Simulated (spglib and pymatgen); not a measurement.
Space group P2₁/m (No. 11); a = 5.0072 Å, b = 4.8512 Å, c = 11.0524 Å, α = γ = 90.00°, β = 91.03°

| atom | site | symmetry | x | y | z |
|---|---|---|---|---|---|
| Ba | 2e | m | 0.7404 | 0.2500 | 0.2445 |
| Sb | 2e | m | 0.2477 | 0.2500 | 0.5030 |
| Sb | 2e | m | 0.2002 | 0.7500 | 0.1233 |
| Au | 2e | m | 0.3056 | 0.2500 | 0.0010 |
| Au | 2e | m | 0.2520 | 0.7500 | 0.3700 |

**Question.** Compute the powder pattern for Fe Kα radiation (λ = 1.93735 Å).

**Answer.** Simulated powder pattern, Fe Kα, λ = 1.93735 Å (kinematic, ideal powder, no thermal factors, no anomalous dispersion; the 30 strongest lines at most, above 1 %, up to 2θ = 90°):

| 2θ (°) | d (Å) | I/Imax (%) | hkl |
|---|---|---|---|
| 20.19 | 5.525 | 30 | (002) |
| 24.70 | 4.530 | 11 | (101) |
| 25.19 | 4.442 | 11 | (011) |
| 32.29 | 3.484 | 12 | (110) |
| 33.77 | 3.335 | 12 | (-1 1 1) |
| 37.77 | 2.993 | 13 | (-1 0 3) |
| 38.15 | 2.964 | 100 | (-1 1 2) |
| 38.45 | 2.942 | 39 | (103) |
| 38.56 | 2.934 | 49 | (013) |
| 38.60 | 2.930 | 67 | (112) |
| 45.53 | 2.503 | 63 | (200) |
| 47.08 | 2.426 | 70 | (020) |
| 52.57 | 2.188 | 13 | (-2 1 1) |
| 52.81 | 2.178 | 41 | (-1 1 4) |
| 53.52 | 2.152 | 39 | (114) |
| 56.33 | 2.052 | 9.5 | (212) |
| 56.84 | 2.035 | 15 | (-1 0 5) |
| 57.58 | 2.011 | 18 | (015) |
| 60.67 | 1.918 | 20 | (-2 1 3) |
| 62.34 | 1.871 | 20 | (123) |
| 67.57 | 1.742 | 41 | (220) |
| 72.57 | 1.637 | 9.5 | (-1 1 6) |
| 73.45 | 1.620 | 13 | (116) |
| 76.82 | 1.559 | 13 | (-1 2 5) |
| 77.04 | 1.555 | 11 | (215) |
| 78.92 | 1.524 | 12 | (-3 1 2) |
| 79.82 | 1.510 | 8.3 | (303) |
| 81.46 | 1.485 | 13 | (-1 3 2) |
| 81.75 | 1.480 | 8.7 | (132) |
| 89.06 | 1.381 | 13 | (008) |

Structure: Materials Project mp-570298, relaxed with DFT. Analysis: spglib and pymatgen, 0.01 Å.
